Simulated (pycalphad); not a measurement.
Computed with pycalphad from the COST 507 light-alloy database (1999), at 1 atm. The database dates from 1999; later assessments differ in places, in temperatures and in the compounds included. Phase fractions are per mole of atoms. Kinetics are ignored, which matters at the lower temperatures.

Question: Give the equilibrium state of Al-7.65Zn (at.%) at 177 °C.

Answer: FCC_A1, fraction 0.968, with 4.6 Zn at.%; HCP_ZN, fraction 0.032, with 99.54 Zn at.%.

Question: Give the equilibrium state of Al-7.65Zn (at.%) at 602 °C.

Answer: FCC_A1, fraction 0.906, with 6.7 Zn at.%; LIQUID, fraction 0.094, with 16.7 Zn at.%.

FCC_A1 is fcc; HCP_ZN is hcp (Zn).
